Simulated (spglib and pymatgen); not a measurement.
SmHg2 structure problem

Data:

```
CELL_PARAMETERS angstrom
      3.51657    -2.71262     0.00000
      3.51657     2.71262     0.00000
     -1.27312     0.00000     4.10992
ATOMIC_POSITIONS crystal
  Sm 0.00000 0.00000 0.00000
  Hg 0.33854 0.33854 0.65990
  Hg 0.66146 0.66146 0.34010
```

Find the space group, the conventional cell and the occupied Wyckoff positions.

Monoclinic, point group 2/m, Pearson symbol mS6; the primitive cell holds 3 atoms. Sites, in one of the equivalent choices of origin:

Space group C2/m (No. 12); a = 7.0331 Å, b = 5.4252 Å, c = 4.3026 Å, α = γ = 90.00°, β = 107.21°

```json
[
 {"atom": "Sm", "site": "2a", "symmetry": "2/m", "x": "0.0000", "y": "0.0000", "z": "0.0000"},
 {"atom": "Hg", "site": "4i", "symmetry": "m", "x": "0.3385", "y": "0.0000", "z": "0.6599"}
]
```

Structure: Materials Project mp-1062114, relaxed with DFT. (spglib and pymatgen; tolerance 0.01 Å.)
